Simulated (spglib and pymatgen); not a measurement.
```yaml
crystal:
  lattice:
    - [3.07291, 1.77415, 5.55734]
    - [-3.07291, 1.77415, 5.55734]
    - [0.00000, -3.54829, 5.55734]
  atoms:
    - { symbol: Cr, position: [0.00598, 0.00598, 0.00598] }
    - { symbol: Cr, position: [0.49105, 0.49105, 0.49105] }
    - { symbol: Cr, position: [0.67542, 0.67542, 0.67542] }
    - { symbol: Cr, position: [0.33627, 0.33627, 0.33627] }
    - { symbol: Se, position: [0.91270, 0.58830, 0.25056] }
    - { symbol: Se, position: [0.25056, 0.91270, 0.58830] }
    - { symbol: Se, position: [0.58830, 0.25056, 0.91270] }
    - { symbol: S, position: [0.09474, 0.40895, 0.73604] }
    - { symbol: S, position: [0.73604, 0.09474, 0.40895] }
    - { symbol: S, position: [0.40895, 0.73604, 0.09474] }
```

Question: Compute the reciprocal basis b1, b2, b3 (a_i·b_j = 2π δ_ij).

Answer: rows in 1/Å:
```
 1.0224   0.5903   0.3769
-1.0224   0.5903   0.3769
 0.0000  -1.1805   0.3769
```

Zone volume 1.365 Å⁻³.

Question: How many irreducible k-points remain of a Γ-centred 10×10×10 mesh, with time reversal?

Answer: 172 of 1000.

The structure is the DFT-relaxed one (GGA, GGA+U or r2SCAN) of Materials Project entry mp-1226292. By spglib and pymatgen, symprec 0.01 Å.
